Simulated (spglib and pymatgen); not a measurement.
## CeZnNi₄ structure problem

This cell was written in a non-standard basis with a shifted origin.

```
CeZnNi4
1.0
   -2.49508     4.32161     3.89318
    4.99016     0.00000     0.00000
   -2.49508     4.32161     0.00000
Ce Ni Zn
1 4 1
Direct
  0.68873   0.41644   0.29851
  0.18873   0.91931   0.80425
  0.18873   0.91931   0.29564
  0.18873   0.41070   0.29564
  0.68873   0.08310   0.63185
  0.68873   0.74977   0.96518
```

Determine the space group and list the independent atoms.

Hexagonal, point group -6m2, Pearson symbol hP6; the primitive cell holds 6 atoms. Sites, in one of the equivalent choices of origin:

Space group P-6m2 (No. 187); a = b = 4.9902 Å, c = 3.8932 Å, α = β = 90.00°, γ = 120.00°

| atom | site | symmetry | x | y | z |
|---|---|---|---|---|---|
| Ce | 1a | -6m2 | 0.0000 | 0.0000 | 0.0000 |
| Zn | 1c | -6m2 | 0.3333 | 0.6667 | 0.0000 |
| Ni | 1e | -6m2 | 0.6667 | 0.3333 | 0.0000 |
| Ni | 3k | mm2 | 0.5029 | 0.0057 | 0.5000 |

Coordinates from mp-1226673 of the Materials Project (computed, not measured). (spglib and pymatgen; tolerance 0.01 Å.)
